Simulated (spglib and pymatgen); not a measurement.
Space group Pnma (No. 62); a = 7.476 Å, b = 5.402 Å, c = 9.526 Å, α = β = γ = 90.00°

| atom | site | symmetry | x | y | z |
|---|---|---|---|---|---|
| Eu | 4c | .m. | 0.1510 | 0.2500 | 0.4080 |
| Eu | 4c | .m. | 0.0112 | 0.7500 | 0.1693 |
| H | 8d | 1 | 0.1727 | 0.0217 | 0.6605 |
| H | 4c | .m. | 0.0016 | 0.2500 | 0.1020 |
| H | 4c | .m. | 0.1774 | 0.7500 | 0.4048 |
| Pd | 4c | .m. | 0.2396 | 0.2500 | 0.0843 |

### Question
Compute the powder pattern for Co Kα radiation (λ = 1.79026 Å).

### Answer
Simulated powder pattern, Co Kα, λ = 1.79026 Å (kinematic, ideal powder, no thermal factors, no anomalous dispersion; the 30 strongest lines at most, above 1 %, up to 2θ = 90°):

```json
[
 {"2θ (°)": "29.81", "I/Imax (%)": "16", "hkl": "(201)"},
 {"2θ (°)": "32.25", "I/Imax (%)": "100", "hkl": "(112)"},
 {"2θ (°)": "33.86", "I/Imax (%)": "20", "hkl": "(210)"},
 {"2θ (°)": "35.44", "I/Imax (%)": "22", "hkl": "(202)"},
 {"2θ (°)": "35.64", "I/Imax (%)": "86", "hkl": "(211)"},
 {"2θ (°)": "35.67", "I/Imax (%)": "18", "hkl": "(103)"},
 {"2θ (°)": "38.17", "I/Imax (%)": "57", "hkl": "(013)"},
 {"2θ (°)": "38.71", "I/Imax (%)": "66", "hkl": "(020)"},
 {"2θ (°)": "43.42", "I/Imax (%)": "14", "hkl": "(203)"},
 {"2θ (°)": "43.59", "I/Imax (%)": "18", "hkl": "(301)"},
 {"2θ (°)": "44.16", "I/Imax (%)": "14", "hkl": "(004)"},
 {"2θ (°)": "47.82", "I/Imax (%)": "18", "hkl": "(213)"},
 {"2θ (°)": "47.98", "I/Imax (%)": "18", "hkl": "(311)"},
 {"2θ (°)": "49.61", "I/Imax (%)": "8.9", "hkl": "(221)"},
 {"2θ (°)": "53.49", "I/Imax (%)": "14", "hkl": "(222)"},
 {"2θ (°)": "53.65", "I/Imax (%)": "12", "hkl": "(123)"},
 {"2θ (°)": "54.34", "I/Imax (%)": "9.1", "hkl": "(303)"},
 {"2θ (°)": "59.56", "I/Imax (%)": "11", "hkl": "(223)"},
 {"2θ (°)": "59.69", "I/Imax (%)": "14", "hkl": "(321)"},
 {"2θ (°)": "59.76", "I/Imax (%)": "10", "hkl": "(015)"},
 {"2θ (°)": "60.15", "I/Imax (%)": "11", "hkl": "(024)"},
 {"2θ (°)": "62.05", "I/Imax (%)": "8.0", "hkl": "(411)"},
 {"2θ (°)": "66.02", "I/Imax (%)": "14", "hkl": "(132)"},
 {"2θ (°)": "66.14", "I/Imax (%)": "17", "hkl": "(314)"},
 {"2θ (°)": "68.07", "I/Imax (%)": "14", "hkl": "(231)"},
 {"2θ (°)": "68.69", "I/Imax (%)": "8.7", "hkl": "(323)"},
 {"2θ (°)": "69.71", "I/Imax (%)": "10.0", "hkl": "(033)"},
 {"2θ (°)": "75.55", "I/Imax (%)": "10", "hkl": "(206)"},
 {"2θ (°)": "85.43", "I/Imax (%)": "8.6", "hkl": "(017)"},
 {"2θ (°)": "88.29", "I/Imax (%)": "15", "hkl": "(226)"}
]
```

The structure is the DFT-relaxed one (GGA, GGA+U or r2SCAN) of Materials Project entry mp-643930. (spglib and pymatgen; tolerance 0.01 Å.)
